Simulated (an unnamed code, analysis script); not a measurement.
# Calculated records

```
! title: Mn3Sn: non-collinear orders
! method: PBE, PAW set soft_1; spinors, patterns of moment directions started one by one (and 2 further levels or steps)
! program: the unnamed code and analysis script 1
! settings of one run: cutoff 420 eV, 9×8×8 k-mesh, Fermi-Dirac occupations, smearing width 0.05 eV, patterns started 6
! notes: Without spin–orbit coupling only the angles between moments count. Only the listed patterns were tried. In doubt: the program’s search for lower states was switched off, so a lower magnetic state than those reached may exist.
! lowest state found: coplanar compensated
! mean cosine between nearest magnetic neighbours there: -0.5
! net moment of the lowest state: 1.0e-4 μB a cell
! mean moment in the lowest state: 3.20 μB
CELL_PARAMETERS angstrom
0.00000 0.00000 4.53000
5.67000 0.00000 0.00000
-2.83500 4.91036 0.00000
ATOMIC_POSITIONS crystal
Mn 0.25000 0.83300 0.66600
Mn 0.75000 0.16700 0.83300
Mn 0.25000 0.33400 0.16700
Mn 0.75000 0.16700 0.33400
Mn 0.25000 0.83300 0.16700
Mn 0.75000 0.66600 0.83300
Sn 0.25000 0.33333 0.66667
Sn 0.75000 0.66667 0.33333
```

Wall times in the study that this comes from, which may hold more runs than are used here (unnamed code, Mn3Sn, 8 atoms, cutoff 420 eV), on shared hosts:

| run | level | k-mesh | hardware | runs | wall time |
| --- | --- | --- | --- | --- | --- |
| SCF | PBE, spin-polarised | 6×6×6 | 2 threads of Arm Neoverse V1 | 1 | 27 s |
| SCF, from a saved state | PBE, spin-polarised | 9×8×8 | 4 threads of Arm Neoverse V1 | 1 | 16 s |
| SCF | PBE, noncollinear | 9×8×8 | 2 threads of Arm Neoverse V1 | 4 | 2.7 to 9.5 min each |

Each time is that of one step. Some steps read the files of earlier runs, which need not all be listed here.

[Logs and program files are shortened in this print: banners, set-up blocks, solver, clock and traceback lines can be left out without a mark of their own.]

[Logs are printed without paths, hosts, clocks, repeated set-up lines and the standing remarks that a program may print on its own settings, such as how far it seeks lower states.]

[Hosts, paths, dates, database ids (printed as entryN), source tags and the programs' standing remarks are cut or masked in the printed files.]
